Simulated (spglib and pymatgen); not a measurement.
The cell below is in an arbitrary setting: basis, origin, orientation and order of atoms are not standard.

```xyz
4
Lattice="1.6313 5.0211 4.0372 1.6313 -5.0211 0.0000 1.6313 5.0211 0.0000" Properties=species:S:1:pos:R:3 pbc="T T T"
Ni     2.0588     3.9353     2.7556
Ni     0.4275     0.5846     0.7370
Zr     2.0588     1.1335     2.7556
Zr     2.0588    -1.6347     0.7370
```

Question: Determine the space group and list the independent atoms.

Answer: Orthorhombic, point group mmm, Pearson symbol oS8; the primitive cell holds 4 atoms. Sites, in one of the equivalent choices of origin:

Space group Cmcm (No. 63); a = 3.2625 Å, b = 10.0422 Å, c = 4.0372 Å, α = β = γ = 90.00°

```json
[
 {"atom": "Zr", "site": "4c", "symmetry": "m2m", "x": "0.0000", "y": "0.3622", "z": "0.2500"},
 {"atom": "Ni", "site": "4c", "symmetry": "m2m", "x": "0.0000", "y": "0.0832", "z": "0.2500"}
]
```

Structure: Materials Project mp-556, relaxed with DFT. Worked out with spglib and pymatgen to 0.01 Å.
